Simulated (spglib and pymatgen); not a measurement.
Space group Fm-3m (No. 225); a = b = c = 10.8132 Å, α = β = γ = 90.00°

```csv
atom,site,symmetry,x,y,z
Be,32f,.3m,0.3263,0.3263,0.3263
Be,24d,m.mm,0.0000,0.2500,0.2500
Be,4a,m-3m,0.0000,0.0000,0.0000
Nb,24e,4m.m,0.3065,0.0000,0.0000
Cu,32f,.3m,0.8770,0.8770,0.8770
```

Question: Compute the powder pattern for Cu Kα radiation (λ = 1.54184 Å).

Answer: Simulated powder pattern, Cu Kα, λ = 1.54184 Å (kinematic, ideal powder, no thermal factors, no anomalous dispersion; the 30 strongest lines at most, above 1 %, up to 2θ = 90°):

```csv
2θ (°),I/Imax (%),hkl
16.40,40,(200)
23.27,6.1,(220)
27.35,22,(311)
28.60,51,(222)
33.14,2.3,(400)
36.21,96,(331)
37.19,1.9,(420)
40.89,27,(422)
43.49,100,(511)+(333)
47.57,82,(440)
49.89,7.3,(531)
50.65,12,(600)+(442)
53.60,2.1,(620)
56.45,2.4,(622)
59.20,6.8,(444)
61.21,8.2,(551)+(711)
61.88,12,(640)
66.41,13,(553)+(731)
69.55,9.7,(800)
71.40,24,(733)
72.02,1.6,(644)+(820)
74.45,20,(822)+(660)
76.26,23,(555)+(751)
79.24,9.0,(840)
81.01,7.9,(753)+(911)
81.60,9.9,(842)
83.95,1.9,(664)
88.62,6.8,(844)
```

Structure: Materials Project mp-1214241, relaxed with DFT. By spglib and pymatgen, symprec 0.01 Å.
